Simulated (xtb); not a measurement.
HBN, charge +1, singlet, from a rough starting geometry (a state made from the parent by changing its charge); GFN2-xTB run with xtb 6.7.1.

xtb was given this input:
```
$ xtb mol.xyz --gfn 2 --chrg 1 --opt vtight --json

# file mol.xyz
3

B      1.13400424    -0.04859200     0.00292027
N     -0.07914002    -0.01537381    -0.02226401
H     -1.10549281     0.05932007    -0.04454865
```

The log (banner, timings and long lists left out):

```
   ID    Z sym.   atoms
    1    5 B      1
    2    7 N      2
    3    1 H      3

           -------------------------------------------------
          |                Calculation Setup                |
           -------------------------------------------------

           -------------------------------------------------
          |                 G F N 2 - x T B                 |
           -------------------------------------------------

          ...................................................
          :                      SETUP                      :
          :.................................................:
          :  # basis functions                   9          :
          :  # atomic orbitals                   9          :
          :  # shells                            5          :
          :  # electrons                         8          :
          :  max. iterations                   250          :
          :  Hamiltonian                  GFN2-xTB          :
          :  restarted?                      false          :
          :  GBSA solvation                  false          :
          :  PC potential                    false          :
          :  electronic temp.          300.0000000     K    :
          :  accuracy                    1.0000000          :
          :  -> integral cutoff          0.2500000E+02      :
          :  -> integral neglect         0.1000000E-07      :
          :  -> SCF convergence          0.1000000E-05 Eh   :
          :  -> wf. convergence          0.1000000E-03 e    :
          :  Broyden damping             0.4000000          :
          :  net charge                          1          :
          :  unpaired electrons                  0          :
          ...................................................

 iter      E             dE          RMSdq      gap      omega  full diag
   1     -3.9348600 -0.393486E+01  0.181E+01    2.28       0.0  T
   2     -3.8291409  0.105719E+00  0.101E+01    4.93       1.0  T
   3     -4.0014340 -0.172293E+00  0.809E+00    1.49       1.0  T
   4     -4.1292716 -0.127838E+00  0.241E+00    2.39       1.0  T
   5     -4.1282061  0.106553E-02  0.151E+00    1.96       1.0  T
   6     -4.1349827 -0.677665E-02  0.596E-01    2.36       1.0  T
   7     -4.1363413 -0.135856E-02  0.153E-01    2.21       1.0  T
   8     -4.1364265 -0.851900E-04  0.513E-02    2.25       1.1  T
   9     -4.1364344 -0.796261E-05  0.139E-02    2.24       4.1  T
  10     -4.1364351 -0.646002E-06  0.122E-03    2.24      47.2  T
  11     -4.1364351 -0.198458E-08  0.775E-04    2.24      74.5  T
  12     -4.1364351 -0.209106E-08  0.314E-05    2.24    1840.5  T

   *** convergence criteria satisfied after 12 iterations ***

         :::::::::::::::::::::::::::::::::::::::::::::::::::::
         ::                     SUMMARY                     ::
         :::::::::::::::::::::::::::::::::::::::::::::::::::::
         :: total energy              -4.037059116649 Eh    ::
         :: gradient norm              0.025014514899 Eh/a0 ::
         :: HOMO-LUMO gap              2.243767762621 eV    ::
         ::.................................................::
         :: SCC energy                -4.136435097676 Eh    ::
         :: -> isotropic ES            0.190980515328 Eh    ::
         :: -> anisotropic ES         -0.017957530588 Eh    ::
         :: -> anisotropic XC          0.007655125998 Eh    ::
         :: -> dispersion             -0.000386368261 Eh    ::
         :: repulsion energy           0.099375981027 Eh    ::
         :: add. restraining           0.000000000000 Eh    ::
         :: total charge               1.000000000000 e     ::
         :::::::::::::::::::::::::::::::::::::::::::::::::::::

      -----------------------------------------------------------
     |                   =====================                   |
     |                        A N C O P T                        |
[...]
 * total energy  :    -4.0370591 Eh     change       -0.2432721E-11 Eh
 * total energy  :    -4.0371806 Eh     change       -0.1214542E-03 Eh
 * total energy  :    -4.0371919 Eh     change       -0.1134085E-04 Eh
 * total energy  :    -4.0371976 Eh     change       -0.5698221E-05 Eh
 * total energy  :    -4.0372047 Eh     change       -0.7121221E-05 Eh
 * total energy  :    -4.0372127 Eh     change       -0.8013031E-05 Eh
 * total energy  :    -4.0372128 Eh     change       -0.4597558E-07 Eh
   *** GEOMETRY OPTIMIZATION CONVERGED AFTER 7 ITERATIONS ***
[...]
         ::                     SUMMARY                     ::
         :::::::::::::::::::::::::::::::::::::::::::::::::::::
         :: total energy              -4.037212790260 Eh    ::
         :: gradient norm              0.000047972151 Eh/a0 ::
         :: HOMO-LUMO gap              2.200872175942 eV    ::
         ::.................................................::
         :: SCC energy                -4.133281974106 Eh    ::
         :: -> isotropic ES            0.191115080430 Eh    ::
         :: -> anisotropic ES         -0.017958090842 Eh    ::
         :: -> anisotropic XC          0.007576344036 Eh    ::
         :: -> dispersion             -0.000386438916 Eh    ::
         :: repulsion energy           0.096069183846 Eh    ::
         :: add. restraining           0.000000000000 Eh    ::
         :: total charge               1.000000000000 e     ::
         :::::::::::::::::::::::::::::::::::::::::::::::::::::

           -------------------------------------------------
          |                Property Printout                |
           -------------------------------------------------

    * Orbital Energies and Occupations

         #    Occupation            Energy/Eh            Energy/eV
      -------------------------------------------------------------
         1        2.0000           -0.9581857             -26.0736
         2        2.0000           -0.8569008             -23.3175
         3        2.0000           -0.8149481             -22.1759
         4        2.0000           -0.8149481             -22.1759 (HOMO)
         5                         -0.7340675             -19.9750 (LUMO)
         6                         -0.5498675             -14.9627
         7                         -0.5498675             -14.9627
         8                         -0.2322798              -6.3207
         9                          0.5821739              15.8418
      -------------------------------------------------------------
                  HL-Gap            0.0808806 Eh            2.2009 eV
             Fermi-level           -0.7745078 Eh          -21.0754 eV

     #   Z          covCN         q      C6AA      α(0)
     1   5 B        0.841     0.617    42.135    13.657
     2   7 N        1.700    -0.044    22.703     7.044
     3   1 H        0.859     0.427     0.433     1.031

 Mol. C6AA /au·bohr⁶  :        138.103473
 Mol. C8AA /au·bohr⁸  :       4197.654844
 Mol. α(0) /au        :         21.731734

Wiberg/Mayer (AO) data.
largest (>0.10) Wiberg bond orders for each atom

 ---------------------------------------------------------------------------
     #   Z sym  total        # sym  WBO       # sym  WBO       # sym  WBO
 ---------------------------------------------------------------------------
     1   5 B    2.913 --     2 N    2.858
     2   7 N    3.621 --     1 B    2.858     3 H    0.763
     3   1 H    0.818 --     2 N    0.763
 ---------------------------------------------------------------------------

Topologies differ in total number of bonds
Writing topology from bond orders to xtbtopo.mol

molecular dipole:
                 x           y           z       tot (Debye)
 q only:        0.442      -0.026      -0.030
   full:        1.596      -0.080      -0.006       4.062
molecular quadrupole (traceless):
                xx          xy          yy          xz          yz          zz
 q only:        4.697      -0.338      -2.342       0.123      -0.006      -2.354
  q+dip:       11.617      -0.840      -5.791       0.275      -0.013      -5.826
   full:       10.332      -0.748      -5.151       0.234      -0.011      -5.181

optimized geometry written to: xtbopt.xyz

           -------------------------------------------------
          | TOTAL ENERGY               -4.037212790260 Eh   |
          | GRADIENT NORM               0.000047972151 Eh/α |
          | HOMO-LUMO GAP               2.200872175942 eV   |
           -------------------------------------------------
```
